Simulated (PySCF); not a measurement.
Gas-phase reaction: 2 GeBr2 + 3 F2 = 2 GeF3 + 2 Br2

Method: PySCF energies plus ideal-gas RRHO corrections (1 bar). † marks an energy on the PBE0/def2-TZVP geometry and frequencies; other levels use their own. MP2 and CCSD(T) freeze the core. Open shells (unrestricted): GeF3 (multiplicity 2); the rest are closed-shell singlets. B3LYP is the form with VWN-RPA correlation. Br, Ge: all electrons, no relativistic terms. GeF3: computed as isolated molecules; such fragments, hydroxides, amides, oligomers or adducts are transient or little studied in the gas. MP2 isn't extrapolated to the basis-set limit; its ΔH°(298 K) is -1330.3 kJ in def2-SVP and -1380.3 kJ in def2-TZVPP. CCSD(T) isn't extrapolated to the basis-set limit; its ΔH°(298 K) is -1230.5 kJ in def2-SVP and -1291.1 kJ in def2-TZVPP. The harmonic model lacks anharmonicity and excited electronic states, which grow with temperature; levels with a mode under 35 cm⁻¹ are left out. Soft modes under 120 cm⁻¹ make the harmonic entropy rough for GeBr2.

ΔH° and ΔS° at 298 K: B3LYP/def2-TZVP† -1255 kJ, -153 J/K; CCSD(T)/def2-TZVPP† -1291 kJ, -153 J/K; HF/def2-TZVP† -1486 kJ, -153 J/K; M06-2X/def2-TZVP† -1400 kJ, -153 J/K; MP2/def2-SVP† -1330 kJ, -153 J/K; PBE/def2-SVP -1156 kJ, -150 J/K.

### Question
With the heat capacities included, give log10 K (1 bar) at 600, 800, 1400, 1800, 2000 K from B3LYP/def2-TZVP†, CCSD(T)/def2-TZVPP†, HF/def2-TZVP†, M06-2X/def2-TZVP†, MP2/def2-SVP†, PBE/def2-SVP.

### Answer
```
T (K)  B3LYP/def2-TZVP†  CCSD(T)/def2-TZVPP†  HF/def2-TZVP†  M06-2X/def2-TZVP†  MP2/def2-SVP†  PBE/def2-SVP
-----  ----------------  -------------------  -------------  -----------------  -------------  ------------
600               101.3                104.5          121.5              113.9          107.9          92.9
800                74.1                 76.4           89.2               83.5           79.0          67.8
1400               39.2                 40.5           47.8               44.6           42.0          35.7
1800               28.9                 29.9           35.6               33.1           31.1          26.2
2000               25.3                 26.3           31.4               29.1           27.3          22.9
```
